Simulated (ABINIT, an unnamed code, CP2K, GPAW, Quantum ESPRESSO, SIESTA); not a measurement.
**One structure in several programs: ScHO₂ (P1, 4 atoms in the cell)**

Self-consistent single point, at a second geometry (lattice scaled by 0.98). First geometry:

```
ScHO2
1.0
    1.61659     0.93334     4.53092
   -1.61659     0.93334     4.53092
    0.00000    -1.86668     4.53092
Sc H O
1 1 2
Direct
  0.06769   0.01916   0.95036
  0.48042   0.50297   0.49656
  0.57001   0.56759   0.61160
  0.38188   0.41028   0.44147
```

Shared settings, as the unnamed code writes them: kpoints.mp_grid.grid = 8 8 8; scf.occupations.method = fixed. Potentials and cutoffs stand in the table.

```tsv
code	model	ΔF from the first geometry (meV/atom)	pressure (GPa)	largest force (eV/Å)	gap on the mesh (eV)	cutoff
unnamed code	LDA (PW92), PAW files made with PBE	10.3	7.70	5.417	3.408	default
CP2K	LDA (Pade form), GPW, DZVP-MOLOPT-SR-GTH basis, GTH-PADE potentials (GTH_POTENTIALS)	12.0	8.84	5.608	3.376	grid 600 Ry
ABINIT	LDA (PW92), PAW (JTH v2.0 LDA PAW)	12.3	8.38	5.545	3.396	30 Ha
GPAW	LDA (Perdew-Wang 92), GPAW PAW datasets LDA (gpaw-data 1.0.1)	8.7	–	5.277	3.406	900 eV
Quantum ESPRESSO	LDA (PZ), GBRV 1.5 ultrasoft (LDA) pseudopotentials	12.8	8.75	5.515	3.409	50 Ry
SIESTA	LDA PW92, numerical atomic orbitals DZP, PseudoDojo LDA standard norm-conserving potentials (rewritten from UPF to PSML)	9.0	8.04	5.783	3.287	grid 350 Ry
```

Size of the force on each atom (eV/Å): Sizes of forces hide their directions.

```json
[
 {"code": "unnamed code", "Sc1": "5.417", "H2": "2.195", "O3": "2.799", "O4": "3.091"},
 {"code": "CP2K", "Sc1": "5.608", "H2": "2.283", "O3": "2.848", "O4": "3.207"},
 {"code": "ABINIT", "Sc1": "5.545", "H2": "2.207", "O3": "2.796", "O4": "3.193"},
 {"code": "GPAW", "Sc1": "5.277", "H2": "2.217", "O3": "2.859", "O4": "2.997"},
 {"code": "Quantum ESPRESSO", "Sc1": "5.515", "H2": "2.286", "O3": "2.804", "O4": "3.181"},
 {"code": "SIESTA", "Sc1": "5.783", "H2": "2.311", "O3": "2.939", "O4": "3.296"}
]
```

A dash marks a value that a program does not give, or that is left out as unsure.

Gaps are read on the mesh.

The spread over the programs that give each value: ΔF from the first geometry within 4.1 meV/atom; pressure within 1.14 GPa; largest force within 0.506 eV/Å; gap on the mesh within 0.122 eV.

CP2K and SIESTA use small atom-centred bases, whose incompleteness enters pressures, forces and empty levels differently from a plane-wave cutoff. The unnamed code's pressure is given at a fixed set of plane waves, as the other plane-wave codes print theirs; with its correction for the finite basis it is 8.24 GPa (the shift of 0.54 GPa shows how far the cutoff is from converged). The pressure of GPAW is left out: its cutoff lies under the one at which its stress was checked. The same LDA comes in different parametrisations, which differ slightly. In the force vectors, CP2K (by 0.143), ABINIT (by 0.111), GPAW (by 0.220) and SIESTA (by 0.318) lie more than 0.08 eV/Å from the median of the plane-wave programs.

The starting cell comes from a database of computed structures (which also holds hypothetical and non-ambient phases and stackings), without a prior relaxation at this level. Its atoms were displaced at random from the sites of space group no. 166. For this run, on top of that: lattice scaled by 0.98.

Keys are those of the unnamed code.
